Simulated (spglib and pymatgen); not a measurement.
Simulated powder pattern, Cu Kα, λ = 1.54184 Å (kinematic, ideal powder, no thermal factors, no anomalous dispersion; the 14 strongest lines at most, above 1 %, up to 2θ = 90°):

```json
[
 {"2θ (°)": "20.27", "I/Imax (%)": "33"},
 {"2θ (°)": "35.49", "I/Imax (%)": "15"},
 {"2θ (°)": "36.88", "I/Imax (%)": "100"},
 {"2θ (°)": "41.21", "I/Imax (%)": "93"},
 {"2θ (°)": "47.46", "I/Imax (%)": "59"},
 {"2θ (°)": "55.49", "I/Imax (%)": "5.5"},
 {"2θ (°)": "63.44", "I/Imax (%)": "9.2"},
 {"2θ (°)": "64.63", "I/Imax (%)": "38"},
 {"2θ (°)": "72.27", "I/Imax (%)": "16"},
 {"2θ (°)": "74.85", "I/Imax (%)": "3.6"},
 {"2θ (°)": "75.10", "I/Imax (%)": "16"},
 {"2θ (°)": "78.49", "I/Imax (%)": "26"},
 {"2θ (°)": "86.74", "I/Imax (%)": "17"},
 {"2θ (°)": "89.46", "I/Imax (%)": "9.4"}
]
```

**Question.** To which candidate does the pattern belong?
A. GdCo3B2, P6/mmm (No. 191), a = b = 5.0595 Å, c = 2.9326 Å, α = β = 90.00°, γ = 120.00°
B. GdB2Ir3, P6/mmm (No. 191), a = b = 5.4574 Å, c = 3.1485 Å, α = β = 90.00°, γ = 120.00°
C. GdCo4B, P6/mmm (No. 191), a = b = 5.0475 Å, c = 6.7656 Å, α = β = 90.00°, γ = 120.00°
D. GdBRh3, Pm-3m (No. 221), a = b = c = 4.1965 Å, α = β = γ = 90.00°

**Answer.** A, GdCo3B2, P6/mmm (No. 191), a = b = 5.0595 Å, c = 2.9326 Å, α = β = 90.00°, γ = 120.00°

Other candidates: GdB2Ir3, DFT-relaxed, Materials Project mp-1077270; GdCo4B, DFT-relaxed, Materials Project mp-13268; GdBRh3, DFT-relaxed, Materials Project mp-19840.

Coordinates from mp-21252 of the Materials Project (computed, not measured). By spglib and pymatgen, symprec 0.01 Å.
